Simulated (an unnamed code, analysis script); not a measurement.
Computed results, one entry a study. Some values are withheld and marked by numbers in brackets.

## MnS: spin spirals and exchange

It takes space group Fm-3m (No. 225, cubic). Conventional cell: a = 5.209 Å, b = 5.209 Å, c = 5.209 Å, α = 90.00°, β = 90.00°, γ = 90.00°. Nearest to Mn lie 6 S at 2.60 Å. Nearest to S lie 6 Mn at 2.60 Å. Farther neighbours and most contacts between anions are not listed.

- method: PBE, PAW set soft_2; spin spirals by the generalised Bloch theorem, no spin–orbit coupling (and 2 further levels or steps)
- program: the unnamed code and analysis script 1
- settings of one run: cutoff 420 eV, 12×12×12 k-mesh, Fermi-Dirac occupations, smearing width 0.05 eV, cone angle 90 °, wavevectors 10, starting moments 4.2 0 μB
- notes: The database entry behind the starting cell differs from later determinations by our own check (an axis about 0.2 % short against later determinations). No spin model is given, since the independent points are too few for the number of shells that the script fitted. Without a U, semilocal functionals delocalise the d or f electrons of such compounds, which shrinks moments, overestimates superexchange, narrows or closes the gap and can change the order.
- lowest point of the path: [1]
- highest point: 0 meV a magnetic atom

Fill in the bracketed values.

[1] lowest point of the path (MnS): q = (0.333, 0.333, 0.5), -116 meV a magnetic atom from q = 0. The state at q = (0.333, 0.333, 0.5) lies 116 meV a magnetic atom below the ferromagnetic start, so that start is not the lowest state.

Wall times in the study that this comes from, which may hold more runs than are used here (unnamed code, MnS, 2 atoms, cutoff 420 eV), on shared hosts:

| run | level | k-mesh | hardware | runs | wall time |
| --- | --- | --- | --- | --- | --- |
| SCF | PBE, spin-polarised | 6×6×6 | 1 thread of Arm Neoverse V2 | 1 | 2.3 s |
| SCF, from a saved state | PBE, spin-polarised | 13×13×13 | 2 threads of Arm Neoverse V2 | 1 | 2 s |
| SCF, from a saved state | PBE, spin spiral | 12×12×12 | 1 thread of Arm Neoverse V2 | 10 | 15 s to 4.4 min each |

Each time is that of one step. Some steps read the files of earlier runs, which need not all be listed here.

[Hosts, paths, dates, database ids (printed as entryN), source tags and the programs' standing remarks are cut or masked in the printed files.]
